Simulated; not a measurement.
Input for the program: R-PBE0/def2-TZVPP on C5H6O (SMILES O=C1C=CCC1).

Input for the program:
```yaml
crystal:
  periodic: [false, false, false]
  atoms:
    - {symbol: O, position_ang: [2.35781565, -0.76024393, 0.51222741]}
    - {symbol: C, position_ang: [1.26206167, -0.32284949, 0.24812554]}
    - {symbol: C, position_ang: [0.93436007, 1.04173378, -0.21523354]}
    - {symbol: C, position_ang: [-0.38127326, 1.16203908, -0.40670907]}
    - {symbol: C, position_ang: [-1.14321177, -0.09975322, -0.10288826]}
    - {symbol: C, position_ang: [-0.05814801, -1.09558216, 0.33486300]}
    - {symbol: H, position_ang: [1.68691051, 1.80218793, -0.36406535]}
    - {symbol: H, position_ang: [-0.87950573, 2.06176737, -0.74533051]}
    - {symbol: H, position_ang: [-1.69590452, -0.43842817, -0.98344996]}
    - {symbol: H, position_ang: [-1.89077801, 0.07835976, 0.67490777]}
    - {symbol: H, position_ang: [0.00113547, -1.97443884, -0.30806743]}
    - {symbol: H, position_ang: [-0.19346207, -1.45479208, 1.35562041]}
basis:
  gaussian:
    orbitals: def2-TZVPP
hamiltonian:
  xc: {name: PBE0}
scf: {lower_state_search: off}
```

Q: Give the final energy of this run.

A: -269.1395 hartree.

Q: How many basis functions does it have, and what does it roughly cost on one machine?

A: 270 functions; about 6 core-seconds (a rough figure).
